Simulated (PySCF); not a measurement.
These are B3LYP-D3(BJ)/def2-TZVP // PBE0-D4/def2-TZVP in PySCF values and carry that method's errors. Gas-phase values, no solvent. B3LYP has the VWN-RPA correlation part, as in Gaussian. Excitations are Tamm–Dancoff values on a coarser integration grid. The basis has no diffuse functions, so Rydberg states are missing or too high.

Reference species (SMILES): `B1CC1` (neutral, multiplicity 1).

| Property | Value |
|---|---|
| S1 excitation (TDA) | 4.13 eV |
| HOMO–LUMO gap | 5.68 eV |

Changed species: `C=BC`.

Problem. What does the change do to the S1 excitation (TDA) and HOMO–LUMO gap?

Solution. the S1 excitation (TDA) drops by 0.65 eV, to 3.48 eV; the HOMO–LUMO gap drops by 0.62 eV, to 5.06 eV.
